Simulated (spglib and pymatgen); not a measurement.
Simulated powder pattern, Co Kα, λ = 1.79026 Å (kinematic, ideal powder, no thermal factors, no anomalous dispersion; the 14 strongest lines at most, above 1 %, up to 2θ = 90°):

```json
[
 {"2θ (°)": "18.86", "I/Imax (%)": "17"},
 {"2θ (°)": "38.04", "I/Imax (%)": "83"},
 {"2θ (°)": "38.25", "I/Imax (%)": "11"},
 {"2θ (°)": "40.28", "I/Imax (%)": "100"},
 {"2θ (°)": "50.71", "I/Imax (%)": "63"},
 {"2θ (°)": "52.99", "I/Imax (%)": "22"},
 {"2θ (°)": "55.05", "I/Imax (%)": "15"},
 {"2θ (°)": "65.12", "I/Imax (%)": "35"},
 {"2θ (°)": "65.26", "I/Imax (%)": "8.9"},
 {"2θ (°)": "70.52", "I/Imax (%)": "33"},
 {"2θ (°)": "74.54", "I/Imax (%)": "21"},
 {"2θ (°)": "78.11", "I/Imax (%)": "11"},
 {"2θ (°)": "86.90", "I/Imax (%)": "8.5"},
 {"2θ (°)": "88.31", "I/Imax (%)": "22"}
]
```

Problem. Which structure gives this pattern?
(A) La(AsRu)2, I4/mmm (No. 139), a = b = 4.1807 Å, c = 10.9278 Å, α = β = γ = 90.00°
(B) Cs(AsRu)2, I4/mmm (No. 139), a = b = 4.0641 Å, c = 14.8009 Å, α = β = γ = 90.00°
(C) La(SiRu)2, I4/mmm (No. 139), a = b = 4.2316 Å, c = 9.9824 Å, α = β = γ = 90.00°
(D) La(PRu)2, I4/mmm (No. 139), a = b = 4.0254 Å, c = 10.9512 Å, α = β = γ = 90.00°

Solution. A, La(AsRu)2, I4/mmm (No. 139), a = b = 4.1807 Å, c = 10.9278 Å, α = β = γ = 90.00°

Other candidates: La(PRu)2, DFT-relaxed, Materials Project mp-9886; Cs(AsRu)2, DFT-relaxed, Materials Project mp-570837; La(SiRu)2, DFT-relaxed, Materials Project mp-5105.

The structure is the DFT-relaxed one (GGA, GGA+U or r2SCAN) of Materials Project entry mp-569188. Worked out with spglib and pymatgen to 0.01 Å.
